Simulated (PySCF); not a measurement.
Gas-phase reaction: 2 Ga(CH3)3 + 2 Cl = 2 Ga(CH3)2Cl + C2H6

Energies from PySCF, thermal terms from the rigid-rotor harmonic-oscillator model, ideal gas at 1 bar. † marks an energy on the PBE0/def2-TZVP geometry and frequencies; other levels use their own. MP2 freezes the core. 6-31G* has spherical d functions here. Open shells (unrestricted): Cl (multiplicity 2); the rest are closed-shell singlets. Spin-orbit splitting is ignored; it lowers the true energy and changes the entropy of Cl. B3LYP is the form with VWN-RPA correlation. Ga: all electrons, no relativistic terms. Ga(CH3)2Cl: computed as isolated molecules; such fragments, hydroxides, amides, oligomers or adducts are transient or little studied in the gas. MP2 isn't extrapolated to the basis-set limit.

```csv
level,"ΔH°(298 K), kJ"
B3LYP/6-31G*,___
B3LYP/def2-TZVP†,-651
HF/6-31G*,-542
M06-2X/def2-TZVP†,-683
MP2/def2-SVP†,___
MP2/def2-TZVPP†,-674
PBE/def2-TZVP†,-677
PBE0/def2-TZVP,-672
r2SCAN/def2-TZVP†,___
ωB97M-V/def2-TZVP†,___
```

Complete the blanks.


- B3LYP/6-31G*, ΔH°(298 K), kJ: -656
- MP2/def2-SVP†, ΔH°(298 K), kJ: -658
- r2SCAN/def2-TZVP†, ΔH°(298 K), kJ: -678
- ωB97M-V/def2-TZVP†, ΔH°(298 K), kJ: -673
